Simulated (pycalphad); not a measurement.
## Solubility of Sn in HCP_A3 Zr

Computed with pycalphad from the COST 507 light-alloy database (1999), at 1 atm. The database dates from 1999; later assessments differ in places, in temperatures and in the compounds included. Diffusion is slow at the low end, where real alloys seldom reach equilibrium.

Each column gives the Sn content (at.%) of the matrix in two-phase equilibrium with that one phase alone, all others suspended, so the columns of phases that are not stable there are metastable solubilities; "dissolved" means that the alloy named is a single phase.

```
T (°C)  against SNZR4  against SN3ZR5  stable phases of Zr-12Sn (at.%)
------  -------------  --------------  -------------------------------
227            0.0014           0.019                   HCP_A3 + SNZR4
317             0.011            0.14                   HCP_A3 + SNZR4
407             0.054            0.58                   HCP_A3 + SNZR4
487              0.16             1.5                   HCP_A3 + SNZR4
577              0.46             3.1                   HCP_A3 + SNZR4
667               1.1             4.8                   HCP_A3 + SNZR4
757               2.1             6.4                   HCP_A3 + SNZR4
847               3.5             7.8                   HCP_A3 + SNZR4
937               5.1             9.0                   HCP_A3 + SNZR4
```

**Question.** Fit ln x(Sn) against 1/T for the solubility against SNZR4 (mole fractions, points under 5 at.%).

**Answer.** The slope gives Q ≈ 59 kJ per mole of dissolved Sn, with a prefactor of about 20; the line misses the points by up to 5.5 %.

Database names, with the compositions (at.%) that they take in these runs: SNZR4: Zr 80 Sn 20; SN3ZR5: Zr 62 Sn 38. HCP_A3 is hcp.
